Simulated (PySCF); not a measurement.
Gas-phase reaction: InH3 + Cl2 → InHCl2 + 2 H

Computed with PySCF (xtb for GFN2) and rigid-rotor harmonic-oscillator thermochemistry at 1 bar. † marks an energy on the PBE0/def2-TZVP geometry and frequencies; other levels use their own. CCSD(T) freezes the core. Open shells (unrestricted): H (multiplicity 2); the rest are closed-shell singlets. GFN2 has no spin-polarisation term. B3LYP is the form with VWN-RPA correlation. In: scalar-relativistic def2 core potential, no spin-orbit coupling. InH3, InHCl2: computed as isolated molecules; such fragments, hydroxides, amides, oligomers or adducts are transient or little studied in the gas. CCSD(T) isn't extrapolated to the basis-set limit.

| level | ΔH°(298 K), kJ |
|---|---|
| B3LYP/def2-TZVP† | 53 |
| CCSD(T)/def2-SVP† | 0 |
| GFN2-xTB | ? |
| HF/def2-TZVP† | -90 |
| M06-2X/def2-TZVP† | 7 |
| PBE/def2-SVP | ? |
| PBE/def2-TZVP† | ? |
| PBE0/def2-QZVP† | 28 |
| PBE0/def2-SVP† | 2 |
| LDA/def2-TZVP† | 82 |
| ωB97X-V/def2-TZVP† | ? |

What belongs in the gaps?


- GFN2-xTB, ΔH°(298 K), kJ: 151
- PBE/def2-SVP, ΔH°(298 K), kJ: 18
- PBE/def2-TZVP†, ΔH°(298 K), kJ: 39
- ωB97X-V/def2-TZVP†, ΔH°(298 K), kJ: 32
